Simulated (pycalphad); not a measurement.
Source of the numbers: pycalphad with the COST 507 light-alloy database (1999); pressure 1 atm. The database dates from 1999; later assessments differ in places, in temperatures and in the compounds included. Kinetics are ignored, which matters at the lower temperatures.

Molar enthalpy of Zn-0.22Al (at.%) in equilibrium (SER reference):

```csv
T (°C),H (kJ/mol),phases
577,23.08,liquid
552,22.30,liquid
527,21.51,liquid
502,20.73,liquid
477,19.94,liquid
452,19.16,liquid
427,18.38,liquid
402,10.33,hcp (Zn)
377,9.59,hcp (Zn)
352,8.87,hcp (Zn)
327,8.15,hcp (Zn)
302,7.44,hcp (Zn)
277,6.74,hcp (Zn)
252,6.05,hcp (Zn)
227,5.36,hcp (Zn)
202,4.68,hcp (Zn)
177,4.01,hcp (Zn)
152,3.35,hcp (Zn)
127,2.68,hcp (Zn) + fcc
102,2.01,hcp (Zn) + fcc
77,1.34,hcp (Zn) + fcc
52,0.69,hcp (Zn) + fcc
27,0.05,hcp (Zn) + fcc
```

Cooling from 427 °C to 402 °C, across the freezing range, releases 8.1 kJ/mol, or 123 J/g. The slope is 31 J/(mol K) in the liquid and 29 J/(mol K) just below the solidus, where it includes any heat of precipitation. Liquidus 419 °C, solidus 417 °C. Changes were sought between steps of 25 K, so a narrower field can be missed.
